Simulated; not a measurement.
Method: the program with r2SCAN-D4/def2-TZVP. No frequencies were computed at this level.

Input for the program:
```yaml
crystal:
  periodic: [false, false, false]
  atoms:
    - { symbol: Cl, position_ang: [-2.090889, 0.42741, -0.018703] }
    - { symbol: C, position_ang: [-0.563522, -0.346817, 0.018196] }
    - { symbol: C, position_ang: [0.563522, 0.346816, -0.018212] }
    - { symbol: Cl, position_ang: [2.090889, -0.42741, 0.018714] }
    - { symbol: H, position_ang: [-0.60376, -1.423193, 0.072418] }
    - { symbol: H, position_ang: [0.60376, 1.423193, -0.072414] }
basis:
  gaussian: { orbitals: def2-tzvp }
hamiltonian:
  xc: r2scan
  dispersion: d4
relax:
  max_steps: 150
```

Output:

```
Functional definition: r2SCAN
960 factors; their error is unknown
mean field evaluation 1: about -27142.3616 eV, gradient 5.6e1 eV
mean field evaluation 2: about -27128.4186 eV, gradient 9.0e1 eV
mean field evaluation 4: about -27149.7480 eV, gradient 2.7e0 eV
mean field evaluation 8: about -27149.7679 eV, gradient 3.3e-2 eV
mean field evaluation 16: about -27149.7482 eV, gradient 6.4e-4 eV
mean field -27149.74819325 eV, -997.7348433417 hartree, gradient 9.4e-6 eV, S^2 0.000000; 0 other end points of the search recorded, 0 dependent functions left out
reference -27149.74820194 eV, -997.7348436612 hartree; 24, 24 occupied and 124, 124 virtual orbitals, 960 factors
relax step   1: F+E_penalty+E_count = -27149.77958172 eV  Δ(F+E_penalty+E_count) = +0.000e0 eV  max|allowed force component| = 2.129e-1 eV/Å  Δτ_max = 0.0000 Å  (32 SCF iters, accepted)
these checks for a lower state are left out or cut short: starts, cluster_reference, orbital_swaps, neighbouring_geometries, increment
960 factors; their error is unknown
mean field -27149.75030861 eV, -997.7349210798 hartree, gradient 9.2e-6 eV, S^2 0.000000; 0 other end points of the search recorded, 0 dependent functions left out
reference -27149.75031732 eV, -997.7349213997 hartree; 24, 24 occupied and 124, 124 virtual orbitals, 960 factors
relax step   2: F+E_penalty+E_count = -27149.78166902 eV  Δ(F+E_penalty+E_count) = -2.087e-3 eV  max|allowed force component| = 1.067e-1 eV/Å  Δτ_max = 0.0051 Å  (34 SCF iters, accepted)
these checks for a lower state are left out or cut short: starts, cluster_reference, orbital_swaps, neighbouring_geometries, increment
960 factors; their error is unknown
mean field evaluation 32: about -27149.7509 eV, gradient 1.6e-4 eV
mean field -27149.75091525 eV, -997.7349433734 hartree, gradient 9.2e-6 eV, S^2 0.000000; 0 other end points of the search recorded, 0 dependent functions left out
reference -27149.75092396 eV, -997.7349436935 hartree; 24, 24 occupied and 124, 124 virtual orbitals, 960 factors
relax step   3: F+E_penalty+E_count = -27149.78225478 eV  Δ(F+E_penalty+E_count) = -5.858e-4 eV  max|allowed force component| = 4.083e-2 eV/Å  Δτ_max = 0.0041 Å  (34 SCF iters, accepted)
these checks for a lower state are left out or cut short: starts, cluster_reference, orbital_swaps, neighbouring_geometries, increment
960 factors; their error is unknown
mean field -27149.75094817 eV, -997.7349445832 hartree, gradient 9.3e-6 eV, S^2 0.000000; 0 other end points of the search recorded, 0 dependent functions left out
reference -27149.75095688 eV, -997.7349449033 hartree; 24, 24 occupied and 124, 124 virtual orbitals, 960 factors
relax step   4: F+E_penalty+E_count = -27149.78228685 eV  Δ(F+E_penalty+E_count) = -3.207e-5 eV  max|allowed force component| = 1.694e-2 eV/Å  Δτ_max = 0.0005 Å  (34 SCF iters, accepted)
these checks for a lower state are left out or cut short: starts, cluster_reference, orbital_swaps, neighbouring_geometries, increment
960 factors; their error is unknown
mean field -27149.75095932 eV, -997.7349449929 hartree, gradient 9.6e-6 eV, S^2 0.000000; 0 other end points of the search recorded, 0 dependent functions left out
reference -27149.75096803 eV, -997.7349453131 hartree; 24, 24 occupied and 124, 124 virtual orbitals, 960 factors
relax step   5: F+E_penalty+E_count = -27149.78229861 eV  Δ(F+E_penalty+E_count) = -1.176e-5 eV  max|allowed force component| = 8.975e-4 eV/Å  Δτ_max = 0.0005 Å  (34 SCF iters, accepted)
960 factors; their error is unknown
mean field evaluation 64: about -27149.7663 eV, gradient 2.3e-1 eV
mean field -27149.75095932 eV, -997.7349449929 hartree, gradient 1.0e-5 eV, S^2 0.000000; 1 other end points of the search recorded, 0 dependent functions left out
reference -27149.75096803 eV, -997.7349453131 hartree; 24, 24 occupied and 124, 124 virtual orbitals, 960 factors
Total energy: -27149.78230732 eV, -997.7360970107 hartree
Atom 0 at    -2.099602     0.430617    -0.018863 Å, force    -0.000041    -0.000109     0.000025 eV/Å
Atom 1 at    -0.564336    -0.347812     0.018263 Å, force     0.000897     0.000697    -0.000088 eV/Å
Atom 2 at     0.564336     0.347813    -0.018247 Å, force    -0.000898    -0.000702    -0.000016 eV/Å
Atom 3 at     2.099602    -0.430618     0.018853 Å, force     0.000041     0.000111     0.000014 eV/Å
Atom 4 at    -0.603648    -1.427414     0.072624 Å, force    -0.000259    -0.000336     0.000050 eV/Å
Atom 5 at     0.603648     1.427413    -0.072632 Å, force     0.000259     0.000339     0.000015 eV/Å
Dipole moment:    -0.000000    -0.000000    -0.000003 e Å
```

Cost: roughly 17 core-seconds.
